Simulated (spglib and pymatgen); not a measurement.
## Ba2ZrS4 structure problem

Space group I4/mmm (No. 139); a = b = 4.9892 Å, c = 15.8808 Å, α = β = γ = 90.00°

```json
[
 {"atom": "Ba", "site": "4e", "symmetry": "4mm", "x": "0.0000", "y": "0.0000", "z": "0.3582"},
 {"atom": "Zr", "site": "2a", "symmetry": "4/mmm", "x": "0.0000", "y": "0.0000", "z": "0.0000"},
 {"atom": "S", "site": "4c", "symmetry": "mmm.", "x": "0.0000", "y": "0.5000", "z": "0.0000"},
 {"atom": "S", "site": "4e", "symmetry": "4mm", "x": "0.0000", "y": "0.0000", "z": "0.1627"}
]
```

Which reflections appear in the electron diffraction pattern down [101]?

one of each Friedel pair, out to 0.84 1/Å (kinematic intensities, thin crystal, no double diffraction; above 0.5 % of the strongest):

```
hkl      g (1/Å)  d (Å)  I (%)
-------  -------  -----  -----
020        0.401  2.495    100
2 0 -2     0.420  2.380    3.0
2 2 -2     0.581  1.722    1.4
2 -2 -2    0.581  1.722    1.4
3 0 -3     0.630  1.587    6.3
3 2 -3     0.747  1.339    4.4
3 -2 -3    0.747  1.339    4.4
040        0.802  1.247     21
4 0 -4     0.840  1.190    0.6
```

Structure: Materials Project mp-3813, relaxed with DFT. Analysis: spglib and pymatgen, 0.01 Å.
